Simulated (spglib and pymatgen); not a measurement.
Space group P4/mbm (No. 127); a = b = 7.633 Å, c = 3.703 Å, α = β = γ = 90.00°

```csv
atom,site,symmetry,x,y,z
Ce,4h,m.2m,0.1708,0.3292,0.5000
In,2a,4/m..,0.0000,0.0000,0.0000
Rh,4g,m.2m,0.3622,0.1378,0.0000
```

Q: List the strongest reflections for Co Kα radiation (λ = 1.79026 Å).

A: Simulated powder pattern, Co Kα, λ = 1.79026 Å (kinematic, ideal powder, no thermal factors, no anomalous dispersion; the 30 strongest lines at most, above 1 %, up to 2θ = 90°):

| 2θ (°) | d (Å) | I/Imax (%) | hkl |
|---|---|---|---|
| 19.09 | 5.398 | 1.7 | (110) |
| 27.13 | 3.817 | 2.6 | (200) |
| 30.40 | 3.414 | 1.4 | (210) |
| 34.09 | 3.053 | 5.3 | (111) |
| 38.74 | 2.699 | 9.8 | (220) |
| 39.37 | 2.658 | 24 | (201) |
| 41.79 | 2.510 | 100 | (211) |
| 43.53 | 2.414 | 45 | (310) |
| 50.02 | 2.117 | 3.6 | (320) |
| 52.55 | 2.022 | 4.3 | (311) |
| 55.95 | 1.908 | 3.1 | (400) |
| 57.83 | 1.851 | 18 | (002)+(410) |
| 58.29 | 1.838 | 2.3 | (321) |
| 59.67 | 1.799 | 6.5 | (330) |
| 63.26 | 1.707 | 5.0 | (420) |
| 65.44 | 1.656 | 15 | (411) |
| 67.17 | 1.618 | 5.3 | (331) |
| 70.55 | 1.550 | 1.3 | (421) |
| 71.79 | 1.527 | 3.5 | (222)+(430) |
| 75.08 | 1.469 | 18 | (312) |
| 79.92 | 1.394 | 1.9 | (322) |
| 80.33 | 1.388 | 7.2 | (511) |
| 83.11 | 1.349 | 3.3 | (440) |
| 84.70 | 1.329 | 2.0 | (402) |
| 85.09 | 1.324 | 15 | (521) |
| 86.28 | 1.309 | 5.4 | (412)+(530) |
| 87.86 | 1.290 | 4.7 | (332) |
| 89.43 | 1.272 | 5.6 | (600) |
| 89.83 | 1.268 | 3.1 | (441) |

Coordinates from mp-1205710 of the Materials Project (computed, not measured). Analysis: spglib and pymatgen, 0.01 Å.
